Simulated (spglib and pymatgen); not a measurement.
TlCrNiF₆: one structure

Space group Imma (No. 74); a = 7.2953 Å, b = 7.3464 Å, c = 10.3915 Å, α = β = γ = 90.00°

```
atom  site  symmetry       x       y       z
----  ----  --------  ------  ------  ------
Cr      4a     2/m..  0.0000  0.0000  0.0000
Tl      4e       mm2  0.0000  0.2500  0.6180
Ni      4c     .2/m.  0.2500  0.2500  0.2500
F       4e       mm2  0.0000  0.7500  0.0678
F       4e       mm2  0.0000  0.2500  0.3271
F      16j         1  0.1931  0.0480  0.1226
```

Task: Treat the ions as point charges Tl +1, Cr +3, Ni +2, F -1: what are the Madelung potentials and the lattice sum per formula unit?

Result: Ewald energy -108.79 eV per TlCrNiF6 (-10497 kJ/mol). Potentials: Cr (4a) -29.44 V, Tl (4e) -9.10 V, Ni (4c) -22.44 V, F (4e at 0.000, 0.750, 0.068) 14.60 V, F (4e at 0.000, 0.250, 0.327) 10.34 V, F (16j) 12.59 V (zero of potential: the cell average). This is the point-charge term alone, without repulsion, polarisation or covalency.

Coordinates from mp-1216839 of the Materials Project (computed, not measured). Worked out with spglib and pymatgen to 0.01 Å.
